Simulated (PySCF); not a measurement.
Gas-phase reaction: GeHCl + GeCl₄ → GeHCl₃ + GeCl₂

Method: PySCF energies plus ideal-gas RRHO corrections (1 bar). † marks an energy on the PBE0/def2-TZVP geometry and frequencies; other levels use their own. 6-31G* has spherical d functions here. All species are closed-shell singlets. B3LYP is the form with VWN-RPA correlation. Ge: all electrons, no relativistic terms. GeHCl: computed as isolated molecules; such fragments, hydroxides, amides, oligomers or adducts are transient or little studied in the gas. The harmonic model lacks anharmonicity and excited electronic states, which grow with temperature; levels with a mode under 35 cm⁻¹ are left out.

ΔH° and ΔS° at 298 K: B3LYP/def2-TZVP† -84 kJ, 12 J/K; HF/6-31G* -72 kJ, 12 J/K; M06-2X/def2-TZVP† -72 kJ, 12 J/K.

Q: With the heat capacities included, give log10 K (1 bar) at 1000, 1400, 1600, 2000, 2500 K from B3LYP/def2-TZVP†, HF/6-31G*, M06-2X/def2-TZVP†.

A: 
| T (K) | B3LYP/def2-TZVP† | HF/6-31G* | M06-2X/def2-TZVP† |
|---|---|---|---|
| 1000 | 4.9 | 4.3 | 4.3 |
| 1400 | 3.6 | 3.2 | 3.2 |
| 1600 | 3.2 | 2.9 | 2.8 |
| 2000 | 2.7 | 2.4 | 2.4 |
| 2500 | 2.2 | 2.0 | 2.0 |
